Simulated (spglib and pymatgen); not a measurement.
Space group P-42₁m (No. 113); a = 8.691 Å, b = 8.691 Å, c = 5.558 Å, α = 90.00°, β = 90.00°, γ = 90.00°

```csv
atom,site,symmetry,x,y,z
Ba,4e,..m,0.1651,0.3349,0.5071
Cd,2a,-4..,0.0000,0.0000,0.0000
Ge,4e,..m,0.1372,0.6372,0.0527
O,2c,2.mm,0.0000,0.5000,0.1649
O,4e,..m,0.3603,0.1397,0.2581
O,8f,1,0.1969,0.0769,0.7909
```

**Question.** Expand the sites to the full conventional cell.

**Answer.** 24 atoms, in fractional coordinates:

```csv
atom,x,y,z
Ba,0.1651,0.3349,0.5071
Ba,0.3349,0.8349,0.4929
Ba,0.6651,0.1651,0.4929
Ba,0.8349,0.6651,0.5071
Cd,0.0000,0.0000,0.0000
Cd,0.5000,0.5000,0.0000
Ge,0.1372,0.6372,0.0527
Ge,0.3628,0.1372,0.9473
Ge,0.6372,0.8628,0.9473
Ge,0.8628,0.3628,0.0527
O,0.0000,0.5000,0.1649
O,0.5000,0.0000,0.8351
O,0.1397,0.6397,0.7419
O,0.3603,0.1397,0.2581
O,0.6397,0.8603,0.2581
O,0.8603,0.3603,0.7419
O,0.0769,0.8031,0.2091
O,0.1969,0.0769,0.7909
O,0.3031,0.5769,0.2091
O,0.4231,0.3031,0.7909
O,0.5769,0.6969,0.7909
O,0.6969,0.4231,0.2091
O,0.8031,0.9231,0.7909
O,0.9231,0.1969,0.2091
```

Structure: Materials Project mp-1214739, relaxed with DFT. By spglib and pymatgen, symprec 0.01 Å.
